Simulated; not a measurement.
## Input and output of a self-consistent single point for a (001) slab of SiOs (parent structure as set up here; 4 atoms in the cell) (unnamed code)

Method: PBE (plane waves, PAW; the unnamed code).

Input:

Input for the unnamed code:
```yaml
# OsSi
crystal:
  lattice:
    - [3.889782, 0.000000, 0.000000]
    - [-1.944891, 3.368650, 0.000000]
    - [0.000000, 0.000000, 20.047800]
  atoms:
    - { symbol: Si, position: [0.333333, 0.666667, 0.399046] }
    - { symbol: Si, position: [0.666667, 0.333333, 0.533650] }
    - { symbol: Os, position: [0.000000, 0.000000, 0.600954] }
    - { symbol: Os, position: [0.000000, 0.000000, 0.466345] }
basis:
  ecutwfc: 30.9 Ry
kpoints:
  mp_grid:
    grid: [10, 10, 1]
hamiltonian:
  xc: pbe
  pseudopotentials:
    kind: paw
scf:
  occupations:
    method: gaussian
    width: 0.0037 Ry
output:
  forces: true
  eigenvalues: true
  stress: true
```

Log, with long lists cut:

```
WARN the atoms were moved onto the symmetric positions of the space group found under crystal.symmetry.tolerance 1.0e-5 (fractional …
WARN dft: RAYON_NUM_THREADS=1 ignored (pool sized by the plan → 1); use --threads N
Pseudopotentials: kind: paw
Pseudopotential: Si, paw, valence charge 4
Pseudopotential: Os, paw, valence charge 16
Crystal: 4 atoms, lattice volume = 262.693 Å³
Basis set: ecut = 420.4159175005146 eV, 5203 PW (Γ), exchange–correlation on 54×54×270 points (8 copies of the dense FFT grid, shifted against one another)
Bands: 24, of which v1, the nominal top of the filled ones, is band 20 counted from 1 (19 counted from 0)
Symmetry: 6 space group operations
Space group: P3m1 (ITA 156), of the structure as read, at distance tolerance 6.4e-5 Å
k-points: 14 of 100 (time reversal used)
Initial density: superposition of atomic densities (neutral atoms: chi_scale 0, normalization atom), corrected by the library's trained network
Initial wavefunctions: pseudopotential atomic-orbital guess
Eigensolver: davidson
Functional: x = pbe(κ = 0.804, μ = 0.2195149727645171), c = pbe(β = 0.06672455060314922)
SCF iter   1: F=—  HF=-24035.169169 eV  |F-HF|=—  |Δ(HF+E_count)|=         —  Δρ=5.76e-3  dr2=1.72e-1  ethr=1.77e-3  ⟨swp⟩=8.4  Hψ=1806  notcnv=0
all-band conjugate gradients solve this SCF's bands
preconditioner: auto → LDOS
SCF iter   2: F=—  HF=-24035.170700 eV  |F-HF|=—  |Δ(HF+E_count)|=   1.53e-3  Δρ=3.92e-3  dr2=1.48e-1  ethr=4.30e-4  ⟨swp⟩=2.9  Hψ=631  notcnv=0
SCF iter   3: F=—  HF=-24035.156368 eV  |F-HF|=—  |Δ(HF+E_count)|=   1.43e-2  Δρ=8.03e-4  dr2=4.68e-3  ethr=3.70e-4  ⟨swp⟩=2.0  Hψ=460  notcnv=0
SCF iter   4: F=—  HF=-24035.156294 eV  |F-HF|=—  |Δ(HF+E_count)|=   7.42e-5  Δρ=2.76e-4  dr2=5.68e-4  ethr=1.17e-5  ⟨swp⟩=2.4  Hψ=462  notcnv=0
SCF iter   5: F=—  HF=-24035.156255 eV  |F-HF|=—  |Δ(HF+E_count)|=   3.87e-5  Δρ=1.58e-4  dr2=1.23e-4  ethr=1.42e-6  ⟨swp⟩=2.2  Hψ=487  notcnv=0
SCF iter   6: F=—  HF=-24035.156260 eV  |F-HF|=—  |Δ(HF+E_count)|=   4.70e-6  Δρ=4.41e-5  dr2=1.17e-5  ethr=3.07e-7  ⟨swp⟩=2.4  Hψ=444  notcnv=0
SCF iter   7: F=—  HF=-24035.156308 eV  |F-HF|=—  |Δ(HF+E_count)|=   4.79e-5  Δρ=1.36e-5  dr2=7.37e-7  ethr=2.93e-8  ⟨swp⟩=1.8  Hψ=414  notcnv=0
SCF iter   8: F=-24035.156309 eV  HF=-24035.156309 eV  |F-HF|=3.14e-8  |Δ(HF+E_count)|=   7.87e-7  Δρ=3.56e-6  dr2=7.71e-8  ethr=2.50e-10  ⟨swp⟩=6.6  Hψ=1544  notcnv=0
SCF 1 converged in 8 iterations: F = -24035.156309 eV  dr2 = 7.71e-8
SCF converged after 8 iterations
Free energy (F): -24035.156309 eV
Harris-Foulkes:  -24035.156309 eV  (|F-HF|=3.14e-8)
Internal energy: -24035.148571 eV  (E = F + TS)
E sigma→0 (E₀):  -24035.152440 eV
Entropy (-TS):   -0.007738 eV (-1.934 meV/atom)
Fermi energy:    0.543574 eV
--- Per-component energies (eV) ---
  E_band       = -928.207028
  E_kinetic    = 1193.798975
  E_local      = -23327.180279  (includes V_loc(G=0)·N_el)
  E_nonlocal   = 44.291642
  E_hartree    = 11115.836664
  E_xc         = -633.904850
  E_vxc        = -647.983598  (∫ρ·V_xc dr)
  E_paw        = -19047.545874  (= ΣΔE_a)
  E_vpaw       = -422.780220  (= ΣTr[D̂ρ^β])
  E_aug_tail   = -0.000114  (compensation charges beyond the density's cutoff)
  E_ewald      = 6619.555265
  E_smearing   = -0.007738  (= −TS)
  E_closure    = -0.000000  (closes the sum)
  Σ components = -24035.156309   (vs F -24035.156309, Δ=0.00e0)
--- Forces (eV/Å), atoms counted from 1 ---
  atom   1  Si     0.00000000     0.00000000     2.99051616
  atom   2  Si     0.00000000     0.00000000     1.38012068
  atom   3  Os     0.00000000     0.00000000    -3.65997092
  atom   4  Os     0.00000000     0.00000000    -0.71048332
  max |Σ_I F_I| component: 1.83e-4 eV/Å
--- Stress (GPa, compression-positive) ---
       -7.544299       0.000000       0.000000
        0.000000      -7.544299       0.000000
        0.000000       0.000000      -7.349480
  P = ⅓ Tr σ = -7.4794 GPa (-74.794 kbar)
  The stress holds the Pulay correction. Without it, at fixed plane waves, as pw.x and ABINIT print it: P = -7.4887 GPa
--- Band table (eV; the first three rows and the last of 14) ---
  k-point 0: bands = ["-84.9875", "-84.6640", "-44.6288", "-44.3356", "-44.3356", "-44.2163", "-44.0305", "-44.0305", "-9.1514", "-6.7440", "-3.4447", "-2.7966", "-2.7966", "-2.2850", "-1.3086", "-1.3086", "-0.8435", "-0.8435", "0.2735", "0.4550", [...]
  k-point 1: bands = ["-84.9875", "-84.6640", "-44.6286", "-44.3369", "-44.3359", "-44.2162", "-44.0316", "-44.0308", "-9.0200", "-6.6965", "-3.4228", "-2.7960", "-2.7649", "-2.2838", "-1.4713", "-1.3277", "-0.8691", "-0.7270", "0.2599", "0.4351", [...]
  k-point 2: bands = ["-84.9874", "-84.6640", "-44.6282", "-44.3403", "-44.3368", "-44.2159", "-44.0346", "-44.0316", "-8.6403", "-6.5823", "-3.4130", "-2.7314", "-2.7104", "-2.3670", "-1.7138", "-1.2784", "-0.8977", "-0.4559", "0.0945", "0.3956", [...]
  k-point 13: bands = ["-84.9872", "-84.6638", "-44.6268", "-44.3464", "-44.3439", "-44.2151", "-44.0399", "-44.0376", "-6.9061", "-6.1117", "-4.1440", "-3.5227", "-2.6055", "-1.8087", "-1.2267", "-1.0420", "-0.5540", "-0.4194", "-0.2398", "0.5353", [...]
```

The run converged in 8 iterations.

The starting cell was generated: these elements placed on a structure prototype, without a prior relaxation; it need not be a known phase or ordering of this composition. The slab is cut from that crystal, and its faces are unrelaxed. Its lattice was rescaled in the plane by a random factor within 2.5 % of one. Spin-orbit coupling is off. Spin polarisation is off. The two faces of this cut differ, and no dipole correction was used. Forces in this geometry exceed 1 eV/Å.
